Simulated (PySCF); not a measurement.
Gas-phase reaction: Zn + Cl₂ → ZnCl₂

Energies from PySCF, thermal terms from the rigid-rotor harmonic-oscillator model, ideal gas at 1 bar. † marks an energy on the PBE0/def2-TZVP geometry and frequencies; other levels use their own. CCSD(T) freezes the core. All species are closed-shell singlets. Zn: all electrons, no relativistic terms. CCSD(T) isn't extrapolated to the basis-set limit.

PBE/def2-SVP gives ΔH°(298 K) = -398 kJ.

Task: What do PBE0/def2-TZVP, M06-2X/def2-TZVP†, CCSD(T)/def2-SVP† give?

Result: PBE0/def2-TZVP: -395 kJ; M06-2X/def2-TZVP†: -403 kJ; CCSD(T)/def2-SVP†: -407 kJ. For scale, ΔH°(298 K) is -398 kJ at this level, -398 kJ at ωB97M-V/def2-TZVP†, and runs from -479 to -336 kJ over the 19 levels computed († marks an energy on the PBE0/def2-TZVP geometry).
